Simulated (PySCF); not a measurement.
Gas-phase reaction: 2 AlHCl2 → AlH2Cl + AlCl + 2 Cl

Method: PySCF energies (xtb for GFN2) plus ideal-gas RRHO corrections (1 bar). † marks an energy on the PBE0/def2-TZVP geometry and frequencies; other levels use their own. MP2 freezes the core. 6-31G* has spherical d functions here. Open shells (unrestricted): Cl (multiplicity 2, electronic degeneracy 6); the rest are closed-shell singlets. GFN2 has no spin-polarisation term. Spin-orbit splitting is ignored; it lowers the true energy and changes the entropy of Cl. B3LYP is the form with VWN-RPA correlation. AlHCl2, AlH2Cl: computed as isolated molecules; such fragments, hydroxides, amides, oligomers or adducts are transient or little studied in the gas. MP2 isn't extrapolated to the basis-set limit; its ΔH°(298 K) is 779.4 kJ in def2-SVP and 819.5 kJ in def2-TZVPP. The harmonic model lacks anharmonicity and excited electronic states, which grow with temperature; levels with a mode under 35 cm⁻¹ are left out.

| level | ΔE electronic, kJ | ΔH°(298 K), kJ | ΔS°(298 K), J/K | ΔG°(1200 K), kJ |
|---|---|---|---|---|
| B3LYP/6-31G* | 734 | 729 | 240 | 440 |
| B3LYP/def2-TZVP† | 756 | 751 | 240 | 462 |
| BLYP/def2-TZVP† | 740 | 734 | 240 | 445 |
| GFN2-xTB | 901 | 896 | 237 | 612 |
| MP2/def2-SVP† | 785 | 779 | 240 | 490 |
| MP2/def2-TZVPP† | 825 | 820 | 240 | 531 |
| PBE/def2-SVP | 798 | 793 | 240 | 505 |
| PBE0/def2-QZVP† | 795 | 789 | 240 | 501 |
| ωB97M-V/def2-TZVP† | 796 | 791 | 240 | 502 |
ΔH° is lowest at B3LYP/6-31G* and highest at GFN2-xTB. No reference value is set beside these.
